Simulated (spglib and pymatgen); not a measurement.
Ge₂RuC₄(Cl₃O₂)₂: a form to analyse

The cell below is in an arbitrary setting: basis, origin, orientation and order of atoms are not standard.

```cif
data_C8Cl12Ge4O8Ru2
_chemical_formula_sum 'C8 Cl12 Ge4 O8 Ru2'
_space_group_name_H-M_alt 'P 1'
_space_group_IT_number 1
_cell_length_a 13.49574
_cell_length_b 12.21208
_cell_length_c 16.00817
_cell_angle_alpha 139.717
_cell_angle_beta 144.096
_cell_angle_gamma 65.682
loop_
_space_group_symop_operation_xyz
  'x, y, z'
loop_
_atom_site_label
_atom_site_type_symbol
_atom_site_fract_x
_atom_site_fract_y
_atom_site_fract_z
_atom_site_occupancy
C1 C 0.22190 0.55641 0.33455 1
C2 C 0.88210 0.51741 0.61145 1
C3 C 0.88210 0.24921 0.84325 1
C4 C 0.15590 0.84201 0.38525 1
C5 C 0.81610 0.56961 0.42875 1
C6 C 0.81610 0.53481 0.89395 1
C7 C 0.15590 0.57381 0.61705 1
C8 C 0.22190 0.52161 0.79975 1
Cl1 Cl 0.26220 0.80421 0.21175 1
Cl2 Cl 0.48480 0.04461 0.91235 1
Cl3 Cl 0.89190 0.76951 0.35755 1
Cl4 Cl 0.14610 0.06251 0.11175 1
Cl5 Cl 0.55320 0.04661 0.31615 1
Cl6 Cl 0.89190 0.02871 0.11675 1
Cl7 Cl 0.55320 0.71121 0.48075 1
Cl8 Cl 0.48480 0.38001 0.74775 1
Cl9 Cl 0.77580 0.99561 0.22535 1
Cl10 Cl 0.14610 0.32171 0.87095 1
Cl11 Cl 0.77580 0.28701 0.01675 1
Cl12 Cl 0.26220 0.09561 0.00315 1
Ge1 Ge 0.23770 0.92801 0.00215 1
Ge2 Ge 0.80030 0.16321 0.22635 1
Ge3 Ge 0.23770 0.58961 0.16375 1
Ge4 Ge 0.80030 0.50161 0.06475 1
O1 O 0.69930 0.53031 0.76755 1
O2 O 0.69930 0.58431 0.32155 1
O3 O 0.23450 0.59151 0.61845 1
O4 O 0.33870 0.56091 0.46095 1
O5 O 0.33870 0.50691 0.90695 1
O6 O 0.80350 0.49971 0.61005 1
O7 O 0.23450 0.01411 0.54105 1
O8 O 0.80350 0.07711 0.68745 1
Ru1 Ru 0.01900 0.54561 0.11425 1
Ru2 Ru 0.01900 0.54561 0.61425 1
```

Task: Determine the space group and list the independent atoms.

Result: Monoclinic, point group 2/m, Pearson symbol mP34; the primitive cell holds 34 atoms. Sites, in one of the equivalent choices of origin:

Space group P2₁/c (No. 14); a = 8.661 Å, b = 10.350 Å, c = 12.212 Å, α = γ = 90.00°, β = 129.92°

| atom | site | symmetry | x | y | z |
|---|---|---|---|---|---|
| Ge | 4e | 1 | 0.2187 | 0.8308 | 0.0055 |
| Ru | 2a | -1 | 0.0000 | 0.0000 | 0.0000 |
| C | 4e | 1 | 0.2029 | 0.0174 | 0.2095 |
| C | 4e | 1 | 0.1369 | 0.3659 | 0.4746 |
| Cl | 4e | 1 | 0.8729 | 0.3704 | 0.0194 |
| Cl | 4e | 1 | 0.7568 | 0.1457 | 0.1611 |
| Cl | 4e | 1 | 0.4658 | 0.3323 | 0.2991 |
| O | 4e | 1 | 0.3197 | 0.0270 | 0.3314 |
| O | 4e | 1 | 0.2155 | 0.2887 | 0.4583 |

The structure is the DFT-relaxed one (GGA, GGA+U or r2SCAN) of Materials Project entry mp-1201091. (spglib and pymatgen; tolerance 0.01 Å.)
